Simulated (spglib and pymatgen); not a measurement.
# SbO2F: a form to analyse

```
SbO2F
1.0
    4.54638    -2.44844     0.00000
    4.54638     2.44844     0.00000
   -2.70466     0.00000     4.50725
Sb O F
2 4 2
Direct
  0.00000   0.50000   0.50000
  0.50000   0.00000   0.00000
  0.11477   0.25839   0.75531
  0.88523   0.74161   0.24469
  0.74161   0.88523   0.74469
  0.25839   0.11477   0.25531
  0.61602   0.38398   0.25000
  0.38398   0.61602   0.75000
```

Q: Give the reciprocal lattice vectors (with 2π) and the volume of the Brillouin zone.

A: rows in 1/Å:
```
 0.6910  -1.2831   0.4147
 0.6910   1.2831   0.4147
 0.0000   0.0000   1.3940
```

Zone volume 2.472 Å⁻³.

Q: How many irreducible k-points remain of a Γ-centred 12×12×10 mesh, with time reversal?

A: 398 of 1440.

Structure: Materials Project mp-752753, relaxed with DFT. Worked out with spglib and pymatgen to 0.01 Å.
